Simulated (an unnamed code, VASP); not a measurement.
# HfTa2 (HfTa2 in the C11b ordering): VASP beside the unnamed code, part 2 of 2

Aim: how closely do two programs agree when they are given the same cell, functional and k mesh? The cell is generated by rule, not measured, and may not be a known phase. The cell is taken from a series of runs on this material, whose earlier steps may have relaxed, scaled, displaced or heated it; both programs get it as it stands.

VASP 6.6.1 and the unnamed code.

So far: The starting structure; the unnamed code: relaxation of cell and atoms, PBEsol, pair 1; VASP: relaxation of cell and atoms, PBEsol, pair 1; Differences.

## (5) the unnamed code: relaxation of cell and atoms, PBEsol, pair 2

Level of this step: the unnamed code beside VASP: Kohn-Sham DFT, plane waves, PBEsol (unnamed code).

The relaxed volume is the usual yardstick between codes: in a stiff, nearly cubic crystal its relative difference is about their pressure difference at one cell divided by the bulk modulus.

The cell is taken from a series of runs on this material, whose earlier steps may have relaxed, scaled, displaced or heated it; both programs get it as it stands.

Contents of input.yaml:

```yaml
crystal:
  lattice:
    - [3.3605977927, 0.0, 0.0]
    - [0.0, 3.3605977927, 0.0]
    - [1.6802988964, 1.6802988964, 5.0357467585]
  atoms:
    - { symbol: Hf, position: [0.0, 0.0, 0.0] }
    - { symbol: Ta, position: [0.6804993664, 0.6804993664, 0.6390012672] }
    - { symbol: Ta, position: [0.3195006336, 0.3195006336, 0.3609987328] }
kpoints:
  mp_grid: { grid: [10, 10, 10] }
hamiltonian:
  xc: pbesol
scf:
  occupations: { method: gaussian, width: 0.1 }
output:
  forces: true
  stress: true
  eigenvalues: true
relax:
  adjacent_minimum: "off"
  f_tol: 0.005
  max_steps: 80
  cell: { stress_tol: 0.05 }
```

On the command line:

```sh
$ dft run input.yaml --threads 4 --pin off --max-ram 8192MiB --backend cpu --events-out ev --progress --plain --runs-dir out
```

Numbers of over 12 decimals in the logs are rounded to 6 here.

Log:

```text
[...]
Crystal: 3 atoms, lattice volume = 56.872 Å³
Basis set: ecut = 420 eV, 1109 PW (Γ), exchange–correlation on 48×48×80 points (8 copies of the dense FFT grid, shifted against one another)
Bands: 32, of which v1, the nominal top of the filled ones, is band 26 counted from 1 (25 counted from 0)
Symmetry: 16 space group operations
[...]
k-points: 102 of 1000
[...]
--- Relaxed structure (4 steps of the walk, 4 accepted, 1 SCFs on fresh bases) ---
[...]
cell:  # Å, volume = 56.7974 Å³
    - [3.341709, 0, -1.6589862259293814e-11]
    - [0, 3.341709, -1.6589858778447212e-11]
    - [1.670855, 1.670855, 5.086176]
  atoms:
    - { symbol: Hf, position: [0, 0, 1.1482729104335988e-19] }
    - { symbol: Ta, position: [0.679783, 0.679783, 0.640435] }
    - { symbol: Ta, position: [0.320217, 0.320217, 0.359565] }
[key lines of the parts left out:]
SCF converged after 5 iterations
Free energy (F): -35210.779400 eV
Fermi energy:    19.417721 eV
P = ⅓ Tr σ = 0.0038 GPa (0.038 kbar)
```

Elapsed: 14 s, on 4 threads of Arm Neoverse V1, shared host; peak memory 0.49 GiB.

## (6) VASP: relaxation of cell and atoms, PBEsol, pair 2

The same cell, functional, mesh and smearing now go to VASP, with its own data sets.

Contents of INCAR:

```
SYSTEM = HfTa2
PREC = Accurate
ENCUT = 500
EDIFF = 1E-07
NELM = 120
ISMEAR = 0
SIGMA = 0.1
LREAL = .FALSE.
ALGO = Normal
GGA = PS
NBANDS = 22
LASPH = .TRUE.
LORBIT = 11
LWAVE = .FALSE.
LCHARG = .FALSE.
ISIF = 3
IBRION = 2
NSW = 80
EDIFFG = -0.005
GGA_COMPAT = .FALSE.
NELMIN = 4
KPAR = 2
```

Contents of POSCAR:

```
HfTa2
1.0
    3.3605980000      0.0000000000      0.0000000000
    0.0000000000      3.3605980000      0.0000000000
    1.6802990000      1.6802990000      5.0357470000
Hf Ta
1 2
Direct
    0.0000000000      0.0000000000      0.0000000000
    0.6804993380      0.6804993380      0.6390013239
    0.3195006620      0.3195006620      0.3609986761
```

Contents of KPOINTS:

```
Automatic mesh
0
Gamma
10 10 10
0 0 0
```

The projector-augmented-wave data sets are Hf_pv and Ta_pv (PBE family, release 64).

On the command line:

```sh
$ mpirun -np 2 vasp_std
```

Log:

```text
[banner, memory and clock lines left out]
running    2 mpi-ranks, on    1 nodes
[...]
[... a notice as in an earlier step ...]

 LDA part: xc-table for (Slater+PW92), standard interpolation
 POSCAR, INCAR and KPOINTS ok, starting setup
[...]
entering main loop
       N       E                     dE             d eps       ncg     rms          rms(c)
DAV:   1     0.223565481751E+03    0.22357E+03   -0.17482E+04  4496   0.143E+03
DAV:   2    -0.282447313299E+02   -0.25181E+03   -0.24320E+03  5094   0.390E+02
DAV:   3    -0.366147103654E+02   -0.83700E+01   -0.79553E+01  5930   0.606E+01
DAV:   4    -0.367491993149E+02   -0.13449E+00   -0.13379E+00  5352   0.740E+00
[...]
DAV:  12    -0.353734271754E+02   -0.33186E-06   -0.76107E-06  5894   0.173E-02    0.413E-02
DAV:  13    -0.353734254788E+02    0.16966E-05   -0.18249E-06  5772   0.826E-03    0.213E-03
DAV:  14    -0.353734255442E+02   -0.65384E-07   -0.82933E-08  3674   0.207E-03
   1 F= -.35373426E+02 E0= -.35363209E+02  d E =-.353734E+02
[... from here on, the cycles between the ionic steps are left out ...]
   2 F= -.35374888E+02 E0= -.35364885E+02  d E =-.146240E-02
   3 F= -.35375711E+02 E0= -.35366258E+02  d E =-.228524E-02
   4 F= -.35375847E+02 E0= -.35366262E+02  d E =-.242185E-02
   5 F= -.35375851E+02 E0= -.35366288E+02  d E =-.242582E-02
   6 F= -.35375892E+02 E0= -.35366428E+02  d E =-.410774E-04
   7 F= -.35375893E+02 E0= -.35366422E+02  d E =-.412184E-04
   8 F= -.35375873E+02 E0= -.35366449E+02  d E =0.199956E-04
   9 F= -.35375897E+02 E0= -.35366441E+02  d E =-.472423E-05
[...]
reached required accuracy - stopping structural energy minimisation
```

Hardware: 2 MPI ranks of Intel Xeon Platinum 8375C at 2.90GHz (Ice Lake), shared host.

Parts of OUTCAR (step 6):

```text
  Total        0.0024248      0.0024248      0.0003763      0.0000000      0.0000000     -0.0000000
  in kB        0.0684455      0.0684455      0.0106221      0.0000000      0.0000000     -0.0000000
  external PRESSURE =       0.0491710 kB  Pullay stress =       0.0000000 kB

 POSITION                                       TOTAL-FORCE (eV/Angst)
 -----------------------------------------------------------------------------------
      0.00000      0.00000      0.00000         0.000000      0.000000      0.000000
      3.34185      3.34185      3.25556         0.000000      0.000000     -0.000226
      1.67093      1.67093      1.82682        -0.000000     -0.000000      0.000226
 -----------------------------------------------------------------------------------
    total drift:                                0.000000     -0.000000     -0.000000

  FREE ENERGIE OF THE ION-ELECTRON SYSTEM (eV)
  ---------------------------------------------------
  free  energy   TOTEN  =       -35.3758973089 eV

  energy  without entropy=      -35.3569854358  energy(sigma->0) =      -35.36644137

[... 1 part as in an earlier step ...]

[... 3 further parts left out ...]
[key lines of the parts left out:]
E-fermi :   5.1790
```

## (7) Side by side

What differs besides the data sets and the points named for the pairs above, as far as they apply: the data sets hold 52 valence electrons in the unnamed code (on its default PAW (the set named soft_2) files) and 32 in VASP. Total energies have different zeros and are not compared.

The two programs side by side:

```
                                         quantity  unnamed  VASP  difference
                                      volume (Å³)   56.80  56.76     +0.07 %
edge a after relaxation, in the typed setting (Å)   3.342  3.342     -0.01 %
edge c after relaxation, in the typed setting (Å)   5.608  5.605     +0.06 %
```

## (8) What came out

| Item | Value |
| --- | --- |
| difference in volume (relaxation of cell and atoms, PBEsol, pair 1) | 0.074 % |
| difference in volume (relaxation of cell and atoms, PBEsol, pair 2) | 0.066 % |

The difference in volume is 0.074 % (relaxation of cell and atoms, PBEsol, pair 1), within the 1.2 % picked in this series as the mark of a large difference, as far as the stopping tolerances let one tell. The data sets hold unlike numbers of valence electrons (52 in the unnamed code and 32 in VASP), so part of the differences may come from the potentials. 1 further pair of this series is not shown here. Such differences can come from data sets, numerical settings and the points named under the comparisons, not from the functional's error against experiment.

[Lines on the potential files, build, host, timing and source positions are cut from VASP's logs without a mark.]

[Logs are printed without paths, hosts, clocks, repeated set-up lines and the standing remarks that a program may print on its own settings, such as how far it seeks lower states.]

[Hosts, paths, dates, database ids (printed as entryN), source tags and the programs' standing remarks are cut or masked in the printed files.]

[VASP runs that did not converge can be left out without a line of their own.]
